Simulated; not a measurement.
Process, species as SMILES: F[Si](F)(F)Cl [chloro(trifluoro)silane] -> F[Si](F)Cl + F atom (the F-Si bond at the site shown breaks; other sites are not compared here)
Each molecule is optimised on its own at B3LYP-D3(BJ)/def2-TZVP. Frequencies are from the program.

Property: bond dissociation energy (enthalpy at 298 K, with B3LYP-D3(BJ) rigid-rotor harmonic-oscillator terms), in kJ/mol. Cores are frozen in the correlated levels unless marked. UHF or UKS for open shells. No spin-orbit coupling. No relativistic terms. CBS(X,Y): correlation extrapolated as X^-3; Hartree-Fock from the larger set. [CCSD(T)-MP2]/basis is that difference in the basis named.

Level to compare with: RI-MP2/CBS(cc-pV(T+d)Z,cc-pV(Q+d)Z)+[CCSD(T)-MP2]/cc-pV(T+d)Z, 686.4 kJ/mol. It is a level with limits of its own, and the differences hold the functionals' basis error too.

Rank these functionals by how close they come to RI-MP2/CBS(cc-pV(T+d)Z,cc-pV(Q+d)Z)+[CCSD(T)-MP2]/cc-pV(T+d)Z, closest first: r2SCAN0/def2-TZVPD; revPBE/def2-TZVPD; r2SCAN/def2-TZVPD.

r2SCAN/def2-TZVPD (meta-GGA, 654.6 kJ/mol, difference -31.8), r2SCAN0/def2-TZVPD (hybrid meta-GGA, 642.3 kJ/mol, difference -44.1), revPBE/def2-TZVPD (GGA, 621.7 kJ/mol, difference -64.7)
